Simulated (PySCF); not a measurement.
Gas-phase reaction: SiH3 + 2 CH2Cl2 → SiHCl2 + 2 CH3Cl

Method: PySCF energies plus ideal-gas RRHO corrections (1 bar). † marks an energy on the PBE0/def2-TZVP geometry and frequencies; other levels use their own. MP2 freezes the core. Open shells (unrestricted): SiH3 (multiplicity 2), SiHCl2 (multiplicity 2); the rest are closed-shell singlets. SiHCl2: computed as isolated molecules; such fragments, hydroxides, amides, oligomers or adducts are transient or little studied in the gas. MP2 isn't extrapolated to the basis-set limit; its ΔH°(298 K) is -307.8 kJ in def2-SVP and -321.0 kJ in def2-TZVPP. The harmonic model lacks anharmonicity and excited electronic states, which grow with temperature; levels with a mode under 35 cm⁻¹ are left out.

| level | ΔE electronic, kJ | ΔH°(298 K), kJ | ΔS°(298 K), J/K | ΔG°(2500 K), kJ |
|---|---|---|---|---|
| MP2/def2-TZVPP† | -338 | -321 | 8 | -323 |
| PBE/def2-SVP | -316 | -299 | 7 | -300 |
| PBE0/def2-TZVP | -334 | -317 | 8 | -320 |
| LDA/def2-TZVP† | -320 | -303 | 8 | -306 |
| ωB97M-V/def2-TZVP† | -337 | -320 | 8 | -322 |
| ωB97X-V/def2-TZVP† | -332 | -315 | 8 | -318 |
ΔH° is lowest at MP2/def2-TZVPP† and highest at PBE/def2-SVP. No reference value is set beside these.
